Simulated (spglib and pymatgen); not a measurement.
**TbZn structure problem**

Given:

```
TbZn
1.0
    3.56257     0.00000     0.00000
    0.00000     3.56257     0.00000
    0.00000     0.00000     3.56257
Tb Zn
1 1
Direct
  0.00000   0.00000   0.00000
  0.50000   0.50000   0.50000
```

**Question.** What is the symmetry of this crystal? Give space group, standard cell and sites.

**Answer.** Cubic, point group m-3m, Pearson symbol cP2, CsCl type structure; the primitive cell holds 2 atoms. Sites, in one of the equivalent choices of origin:

Space group Pm-3m (No. 221); a = 3.5626 Å, b = 3.5626 Å, c = 3.5626 Å, α = 90.00°, β = 90.00°, γ = 90.00°

```
atom  site  symmetry       x       y       z
----  ----  --------  ------  ------  ------
Tb      1a      m-3m  0.0000  0.0000  0.0000
Zn      1b      m-3m  0.5000  0.5000  0.5000
```

Structure: Materials Project mp-836, relaxed with DFT. Analysis: spglib and pymatgen, 0.01 Å.
